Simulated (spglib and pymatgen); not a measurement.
A powder of PrCoGe$_{3}$ is tetragonal.

Simulated powder pattern, Cu Kα, λ = 1.54184 Å (kinematic, ideal powder, no thermal factors, no anomalous dispersion; the 18 strongest lines at most, above 1 %, up to 2θ = 90°):

```
2θ (°)  I/Imax (%)
------  ----------
22.53          6.4
29.32           13
34.36           39
34.63          100
36.52           16
41.94           55
47.50           11
51.01           12
55.29           19
56.81           18
60.81           18
64.53           13
68.10         10.0
71.91           23
73.06          8.3
80.60          4.4
85.50          5.3
86.73          5.2
```

Task: What lattice and cell parameters give these lines?

Result: Centring I, a = 4.3083 Å, b = 4.3083 Å, c = 9.8414 Å, α = 90.00°, β = 90.00°, γ = 90.00°. Lines: 22.53° (101), 29.32° (110), 34.36° (103), 34.63° (112), 36.52° (004), 41.94° (200), 47.50° (114), 51.01° (105), 55.29° (213), 56.81° (204), 60.81° (220), 64.53° (116), 68.10° (215), 71.91° (312), 73.06° (224), 80.60° (314), 85.50° (217), 86.73° (323). The structure behind the pattern has space group I4mm (No. 107); the lines alone need not fix it.

Structure: Materials Project mp-13125, relaxed with DFT. Analysis: spglib and pymatgen, 0.01 Å.
